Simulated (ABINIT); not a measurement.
```
CdTe
1.0
    0.00000     3.18473     3.18473
    3.18473     0.00000     3.18473
    3.18473     3.18473     0.00000
Cd Te
1 1
Direct
  0.00444   0.00444   0.00444
  0.25000   0.25000   0.25000
```

Level of theory: PBE, PAW (JTH v2.0 PBE PAW) (plane waves; ABINIT).

The set-up and first iterations of an ABINIT log for CdTe (R3m, 2 atoms in the cell):

```
 Symmetries : space group R3 m (#160); Bravais hR (rhombohedral)

 -outvars: echo values of preprocessed input variables --------
            acell      1.0000000000E+00  1.0000000000E+00  1.0000000000E+00 Bohr
             ecut      3.49853578E+01 Hartree
              ixc     -101130
         kptrlatt        3    0    0      0    3    0      0    0    3
          kptrlen      2.55333144E+01
            natom           2
            nband          14
            ngfft          48      48      48
          ngfftdg          72      72      72
             nkpt           6
            nstep          50
             nsym           6
           ntypat           2
           occopt           3
        pawecutdg      7.00074649E+01 Hartree
            rprim     -0.0000000000E+00  6.0182599220E+00  6.0182599220E+00
                       6.0182599220E+00 -0.0000000000E+00  6.0182599220E+00
                       6.0182599220E+00  6.0182599220E+00 -0.0000000000E+00
          spgroup         160
           tolvrs      1.00000000E-12
           tsmear      1.83746627E-03 Hartree
            typat      1  2
           useylm           1
             xred      4.4420000000E-03  4.4420000000E-03  4.4420000000E-03
                       2.5000000000E-01  2.5000000000E-01  2.5000000000E-01
            znucl       48.00000   52.00000

== DATASET  1 ==================================================================

 Real(R)+Recip(G) space primitive vectors, cartesian coordinates (Bohr,Bohr^-1):
 R(1)=  0.0000000  6.0182599  6.0182599  G(1)= -0.0830805  0.0830805  0.0830805
 R(2)=  6.0182599  0.0000000  6.0182599  G(2)=  0.0830805 -0.0830805  0.0830805
 R(3)=  6.0182599  6.0182599  0.0000000  G(3)=  0.0830805  0.0830805 -0.0830805
 Unit cell volume ucvol=  4.3595616E+02 bohr^3
 Angles (23,13,12)=  6.00000000E+01  6.00000000E+01  6.00000000E+01 degrees

 Coarse grid specifications (used for wave-functions):

 getcut: wavevector=  0.0000  0.0000  0.0000  ngfft=  48  48  48
         ecut(hartree)=     34.985   => boxcut(ratio)=   2.11810

 Fine grid specifications (used for densities):

 getcut: wavevector=  0.0000  0.0000  0.0000  ngfft=  72  72  72
         ecut(hartree)=     70.007   => boxcut(ratio)=   2.24600

   2.44797133E+03                                ecore*ucvol(ha*bohr**3)

_setup2: Arith. and geom. avg. npw (full set) are    4293.370    4293.337
--- !BeginCycle
solver: {iscf: 17, nstep: 50, nline: 4, wfoptalg: 10, }
tolerances: {tolvrs: 1.00E-12, }
...

     iter   Etot(hartree)      deltaE(h)  residm     nres2
 ETOT  1  -55.808380133085    -5.581E+01 2.749E-01 1.283E+01
 ETOT  2  -55.892773004899    -8.439E-02 1.319E-01 1.308E+01
 ETOT  3  -56.007073409617    -1.143E-01 2.624E-01 9.309E+03
 ETOT  4  -55.889878274842     1.172E-01 8.546E-02 1.628E+00
 ETOT  5  -55.891600603105    -1.722E-03 4.142E-02 4.350E+01
```

Task: How does the run end?

Result: The run ended unconverged after 50 iterations. It gives no final result for the task that was set. The log goes on:

```
   [... 41 lines left out ...]
 ETOT 47  -55.958626121321     4.809E-01 6.943E-03 3.215E+04
 ETOT 48  -55.901135334723     5.749E-02 1.452E-04 6.246E+03
 ETOT 49  -55.901831307734    -6.960E-04 2.644E-05 7.234E+03
 ETOT 50  -55.892731516148     9.100E-03 3.487E-05 3.064E+02

 Cartesian components of stress tensor (hartree/bohr^3)
  sigma(1 1)=  1.85636442E-03  sigma(3 2)= -2.04395952E-05
  sigma(2 2)=  1.85636442E-03  sigma(3 1)= -2.04395952E-05
  sigma(3 3)=  1.85636442E-03  sigma(2 1)= -2.04395952E-05
 scprqt:  WARNING -
  nstep=   50 was not enough SCF cycles to converge;
  density residual=  3.064E+02 exceeds tolvrs=  1.000E-12

 ----iterations are completed or convergence reached----

 reduced coordinates (array xred) for    2 atoms
       0.004442000000      0.004442000000      0.004442000000
       0.250000000000      0.250000000000      0.250000000000
 cartesian forces (eV/Angstrom) at end:
    1     -0.21794083349380    -0.21794083349380    -0.21794083349380
    2      0.21794083349380     0.21794083349380     0.21794083349380
 frms,max,avg= 2.1794083E-01 2.1794083E-01   1.019E-02  1.019E-02  1.019E-02 e/A
 length scales=  1.000000000000  1.000000000000  1.000000000000 bohr
              =  0.529177208590  0.529177208590  0.529177208590 angstroms
 Fermi (or HOMO) energy (hartree) =  -0.09196   Average Vxc (hartree)=  -0.31573
 Eigenvalues (hartree) for nkpt=   6  k points:
 prteigrs : prtvol=0 or 1, do not print more k-points.

--- !EnergyTerms
   [... lines left out ...]
local_psp           : -4.57625399224436E+01
internal            : -5.26288285881796E+01
'-kT*entropy'       : -1.31482485907489E-03
total_energy        : -5.26301434130387E+01
total_energy_eV     : -1.43213903501905E+03
...

-Cartesian components of stress tensor (GPa)         [Pressure= -5.4616E+01 GPa]
- sigma(1 1)=  5.46161176E+01  sigma(3 2)= -6.01353552E-01
- sigma(2 2)=  5.46161176E+01  sigma(3 1)= -6.01353552E-01
- sigma(3 3)=  5.46161176E+01  sigma(2 1)= -6.01353552E-01

 Calculation completed.
```

The starting cell has typed, rounded lattice constants, without a prior relaxation at this level. Its lattice was rescaled by up to half a per cent. One atom was moved a little off its site on purpose. For this run, on top of that: lattice scaled by 0.98.

The run was DFT, PBE, plane waves, PAW (JTH v2.0 PBE PAW). Main settings of its input:

| key | value |
|---|---|
| pseudos | [Cd.GGA_PBE-JTH.xml, Te.GGA_PBE-JTH.xml] |
| ecut | 952 eV |
| pawecutdg | 1905 eV |
| occopt | 3 |
| tsmear | 0.05 eV |
| ngkpt | 3 3 3 |
| nshiftk | 1 |
| shiftk | 0 0 0 |
| potentials | JTH v2.0 PBE PAW |
| nband | 14 |
| kptopt | 1 |
| nstep | 50 |

These are the values that this program gave, and no reference: the one-centre exchange-correlation terms come from a truncated expansion.
